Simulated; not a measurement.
### Random wurtzite alloy of AlN and GaN (72 atoms): geometry optimisation

The cell holds 72 atoms: 22 Al, 36 N and 14 Ga. Cell: a = 9.426 Å, b = 9.426 Å, c = 10.122 Å, α = 90.0°, β = 90.0°, γ = 120.0°. It derives from AlN (wurtzite) and GaN, repeated 3×3×2. wurtzite AlN, 3 x 3 x 2 conventional cells, 14 of 36 Al sites given to Ga at random (x = 0.389), lattice by Vegard's rule (a = 3.142 A, c = 5.061 A), displaced by a Gaussian of 0.02 A; then relaxed.

| Property | Result |
| --- | --- |
| method | Kohn-Sham DFT, PBE, PAW (set soft_2), plane waves |
| program | unnamed code |
| settings of one run | cutoff 420 eV, 1×1×1 k-mesh, fixed occupations |
| cost | 5 runs, 45 s in all on 4 threads of Arm Neoverse V2, shared host (the runs of this entry) |
| notes | One k-point samples the zone, so gaps and level spacings can miss the band edges. The host structure and its lattice constant were typed by rule, without a check against the phase diagram. Only the Γ point is sampled, in a cell whose shortest periodic width is 8 Å. |
| energy change in the relaxation | -20.97 meV/atom |
| r.m.s. displacement | 0.051 Å |
| largest displacement | 0.096 Å |
| free energy per atom | -1092.7735 eV/atom |
| density | 4.422 g/cm³ |
| pressure | 4.678 GPa |
| r.m.s. force component | 0.0025 eV/Å |
| spacing of highest filled and lowest empty level | 3.164 eV |
| wall time of the 4 DFT runs | 45 s |

Relaxation lowers the energy by 21.0 meV/atom and moves atoms by 0.051 Å r.m.s.; the r.m.s. force component goes from 0.56 to 0.0025 eV/Å, the pressure goes from 5.3 to 4.7 GPa. By the final cutoffs no bond was broken or made. From the first step to the last the energy fell by 1.510 eV, and the largest move was 0.10 Å (N4, with 1 other atom within 2 % of it).

[Hosts, paths, dates, database ids (printed as entryN), source tags and the programs' standing remarks are cut or masked in the printed files.]
